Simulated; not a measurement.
A geometry optimisation was started from the structure below. [Al(Me)2(OH2)]+ (intended: bonds 2 Al–C, 1 Al–O, 6 C–H, 2 H–O), positions of C6 and O10 exchanged.

```xyz
12

Al     0.1975    -0.1510     0.1429
C      1.8054     0.0518    -0.9706
H      2.4486    -0.8326    -0.9014
H      2.4215     0.9026    -0.6520
H      1.5699     0.2011    -2.0328
C     -1.0718     0.8674    -0.8377
H     -1.6215    -1.5495     1.3433
H     -1.5526     0.0690     2.0482
H     -0.3357    -1.1359     2.4654
O     -0.9370    -0.7416     1.6389
H     -0.9416     1.2905    -1.6986
H     -1.9827     1.0281    -0.5456
```
Charge +1, spin multiplicity 1.

Q: Does this structure survive relaxation with PBE0/def2-TZVP, restricted as run, and what comes out?

A: After 48 energy evaluations the energy has fallen by 212.3 kcal/mol and it is the intended molecule with like atoms exchanged. Against the start: No longer counted as bonds: H7–O10 (1.10 → 3.27 Å). Newly counted as bonds: C6–H7 (3.30 → 1.09 Å). The end point (C2v): minimum.

Final geometry:
Bonds (Å): Al1–C2 1.916, Al1–C6 1.916, Al1–O10 1.906, C2–H3 1.095, C2–H4 1.094, C2–H5 1.093, C6–H7 1.095, C6–H11 1.093, C6–H12 1.095, H8–O10 0.967, H9–O10 0.967; angles (°): C2–Al1–C6 147.7, C2–Al1–O10 106.2, C6–Al1–O10 106.2, Al1–C2–H3 111.8, Al1–C2–H4 111.8, Al1–C2–H5 110.6, H3–C2–H4 107.6, H3–C2–H5 107.4, H4–C2–H5 107.4, Al1–C6–H7 111.8, Al1–C6–H11 110.6, Al1–C6–H12 111.8, H7–C6–H11 107.4, H7–C6–H12 107.6, H11–C6–H12 107.4, Al1–O10–H8 125.1, Al1–O10–H9 125.2, H8–O10–H9 109.7.

Bonds are judged by distance (1.2 times the sum of covalent radii, 1.32 for bridging hydrogen, 1.5 where pieces are held stiffly; atoms across a flat four-ring of two O, N, S or halogen bridges, and doubly bridged s-block atoms, are not joined).
